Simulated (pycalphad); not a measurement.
An equivalent pycalphad script:

```python
from pycalphad import Database, equilibrium, calculate, variables as v
import numpy as np
db = Database('COST507.tdb')
comps = ['ZN', 'CU', 'VA']
phases = ['BCC_B2', 'CUZN_GAMMA', 'FCC_A1', 'HCP_A3', 'HCP_ZN', 'LIQUID']
eq = equilibrium(db, comps, phases, {v.X('CU'): 0.0056, v.T: np.arange(850, 299, -25), v.P: 101325, v.N: 1}, output=['HM', 'SM'])
```

CALPHAD calculation (pycalphad, COST 507 light-alloy database (1999)), 1 atm. The data set is of 1999 and partly superseded. Phase fractions are per mole of atoms. Diffusion is slow at the low end, where real alloys seldom reach equilibrium.

Results at three of the temperatures:

```
T = 425.00 K, P = 101325 Pa, N = 1 mol of atoms
G = -18510 J/mol, H = 3191 J/mol, S = 51.06 J/(mol K)  (SER reference)
chemical potentials (J/mol): Zn -18320, Cu -52259
phase             fraction      x(Zn)      x(Cu)
HCP_ZN              0.9895     0.9959     0.0041
HCP_A3              0.0105     0.8550     0.1450
```

```
T = 400.00 K, P = 101325 Pa, N = 1 mol of atoms
G = -17254 J/mol, H = 2518 J/mol, S = 49.43 J/(mol K)  (SER reference)
chemical potentials (J/mol): Zn -17066, Cu -50692
phase             fraction      x(Zn)      x(Cu)
HCP_ZN              0.9834     0.9968     0.0032
HCP_A3              0.0166     0.8531     0.1469
```

```
T = 375.00 K, P = 101325 Pa, N = 1 mol of atoms
G = -16040 J/mol, H = 1852 J/mol, S = 47.71 J/(mol K)  (SER reference)
chemical potentials (J/mol): Zn -15853, Cu -49165
phase             fraction      x(Zn)      x(Cu)
HCP_ZN              0.9782     0.9976     0.0024
HCP_A3              0.0218     0.8511     0.1489
```

Changes of the phase set, refined by bisection:

```json
[
 {"T (°C)": "420.3", "phases above": "LIQUID", "phases below": "HCP_ZN + LIQUID"},
 {"T (°C)": "420.2", "phases above": "HCP_ZN + LIQUID", "phases below": "HCP_ZN"},
 {"T (°C)": "187.3", "phases above": "HCP_ZN", "phases below": "HCP_A3 + HCP_ZN"}
]
```

HCP_A3 is hcp; HCP_ZN is hcp (Zn). In Cu-Zn the hcp model also describes the ε phase near CuZn₄.
